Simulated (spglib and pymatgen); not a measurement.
K2MnO4 in Pnma

Space group Pnma (No. 62); a = 7.6197 Å, b = 5.8157 Å, c = 10.2998 Å, α = β = γ = 90.00°

| atom | site | symmetry | x | y | z |
|---|---|---|---|---|---|
| K | 4c | .m. | 0.1618 | 0.2500 | 0.0862 |
| K | 4c | .m. | 0.0127 | 0.7500 | 0.3038 |
| Mn | 4c | .m. | 0.2291 | 0.2500 | 0.4204 |
| O | 4c | .m. | 0.0140 | 0.2500 | 0.4192 |
| O | 4c | .m. | 0.2004 | 0.7500 | 0.0719 |
| O | 8d | 1 | 0.3070 | 0.0213 | 0.3463 |

### Question
Expand the sites to the full conventional cell.

### Answer
28 atoms, in fractional coordinates:

```json
[
 {"atom": "K", "x": "0.1618", "y": "0.2500", "z": "0.0862"},
 {"atom": "K", "x": "0.3382", "y": "0.7500", "z": "0.5862"},
 {"atom": "K", "x": "0.6618", "y": "0.2500", "z": "0.4138"},
 {"atom": "K", "x": "0.8382", "y": "0.7500", "z": "0.9138"},
 {"atom": "K", "x": "0.0127", "y": "0.7500", "z": "0.3038"},
 {"atom": "K", "x": "0.4873", "y": "0.2500", "z": "0.8038"},
 {"atom": "K", "x": "0.5127", "y": "0.7500", "z": "0.1962"},
 {"atom": "K", "x": "0.9873", "y": "0.2500", "z": "0.6962"},
 {"atom": "Mn", "x": "0.2291", "y": "0.2500", "z": "0.4204"},
 {"atom": "Mn", "x": "0.2709", "y": "0.7500", "z": "0.9204"},
 {"atom": "Mn", "x": "0.7291", "y": "0.2500", "z": "0.0796"},
 {"atom": "Mn", "x": "0.7709", "y": "0.7500", "z": "0.5796"},
 {"atom": "O", "x": "0.0140", "y": "0.2500", "z": "0.4192"},
 {"atom": "O", "x": "0.4860", "y": "0.7500", "z": "0.9192"},
 {"atom": "O", "x": "0.5140", "y": "0.2500", "z": "0.0808"},
 {"atom": "O", "x": "0.9860", "y": "0.7500", "z": "0.5808"},
 {"atom": "O", "x": "0.2004", "y": "0.7500", "z": "0.0719"},
 {"atom": "O", "x": "0.2996", "y": "0.2500", "z": "0.5719"},
 {"atom": "O", "x": "0.7004", "y": "0.7500", "z": "0.4281"},
 {"atom": "O", "x": "0.7996", "y": "0.2500", "z": "0.9281"},
 {"atom": "O", "x": "0.1930", "y": "0.5213", "z": "0.8463"},
 {"atom": "O", "x": "0.1930", "y": "0.9787", "z": "0.8463"},
 {"atom": "O", "x": "0.3070", "y": "0.0213", "z": "0.3463"},
 {"atom": "O", "x": "0.3070", "y": "0.4787", "z": "0.3463"},
 {"atom": "O", "x": "0.6930", "y": "0.5213", "z": "0.6537"},
 {"atom": "O", "x": "0.6930", "y": "0.9787", "z": "0.6537"},
 {"atom": "O", "x": "0.8070", "y": "0.0213", "z": "0.1537"},
 {"atom": "O", "x": "0.8070", "y": "0.4787", "z": "0.1537"}
]
```

Structure: Materials Project mp-504636, relaxed with DFT. (spglib and pymatgen; tolerance 0.01 Å.)
